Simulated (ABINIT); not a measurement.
## Several settings converged on InAs (R3m, 2 atoms in the cell)

```xyz
2
Lattice="0.0000 3.0209 3.0209 3.0209 0.0000 3.0209 3.0209 3.0209 0.0000" Properties=species:S:1:pos:R:3 pbc="T T T"
In     0.0289     0.0289     0.0289
As     1.5105     1.5105     1.5105
```

Base method: LDA (PW92), PAW (JTH v2.0 LDA PAW) (plane waves; ABINIT 10.0.3).

Base settings: pseudos = [In.LDA_PW-JTH.xml, As.LDA_PW-JTH.xml]; ecut = 544 eV; pawecutdg = 1088 eV; occopt = 3; tsmear = 0.05 eV; ngkpt = 3 3 3; nshiftk = 1; shiftk = 0 0 0; potentials = JTH v2.0 LDA PAW; nband = 19.

The count of work is k-points × plane waves × bands × iterations; it is no time. 

**The cutoff for other potential files**

Level: DFT, LDA (PW92), plane waves, PAW (JTH v2.0 LDA PAW, sp files where given).

In this ladder: pseudos = [In.LDA_PW-JTH_sp.xml, As.LDA_PW-JTH_sp.xml]; nband = 9; potentials = JTH v2.0 LDA PAW, sp files where given; pawxcdev = 0. Moved along: pawecutdg.

The mesh stays at the base's, so the ladder's end is converged at best in this setting alone.

| ecut | free energy less the last step's (meV/atom) | count of work / last |
|---|---|---|
| 245 eV | 2.59 | 0.10 |
| 299 eV | 0.48 | 0.13 |
| 381 eV | 0.19 | 0.19 |
| 463 eV | 0.07 | 0.26 |
| 544 eV | 0.06 | 0.36 |
| 653 eV | 0.03 | 0.43 |
| 816 eV | 0.01 | 0.65 |
| 1088 eV | 0.00 | 1.0 |

Coarsest ecut that holds the free energy within 2 meV/atom of the last step, with all finer ones: 299 eV, at 0.13 of the last step's count of work; the step before is off by 2.6 meV/atom.

**The relaxed cell against the cutoff**

On InAs (F-43m, 2 atoms in the cell): atoms on their sites.

In this ladder: ionmov = 3; ntime = 40; tolmxf = 5e-05 Ha/bohr; optcell = 2; dilatmx = 1.08; ecutsm = 0.5 Ha. Moved along: pawecutdg.

The mesh stays at the base's, so the ladder's end is converged at best in this setting alone.

These are the values that this program gave, and no reference: the one-centre exchange-correlation terms come from a truncated expansion.

```tsv
ecut	relaxed volume (Å³/atom)	relaxation steps
272 eV	28.554	6
327 eV	27.772	4
381 eV	28.220	4
463 eV	28.206	5
544 eV	28.218	4
653 eV	28.201	4
816 eV	28.183	5
1088 eV	28.189	5
```

Coarsest ecut that holds the relaxed volume within 0.141 Å³/atom of the last step, with all finer ones: 381 eV; the step before is off by 0.42 Å³/atom.

At the lowest cutoff the cell relaxes to a volume 1.3 % larger than at the highest.

On the base run: the starting cell has typed, rounded lattice constants, without a prior relaxation at this level. Its lattice was rescaled by up to half a per cent. One atom was moved a little off its site on purpose. The run gives no clean gap (levels at the Fermi energy touch, overlap or are partly filled at this smearing), which alone does not show that the compound is a metal. Without a gap this mesh is coarse (it stands for a supercell whose shortest vector is 13 Å).
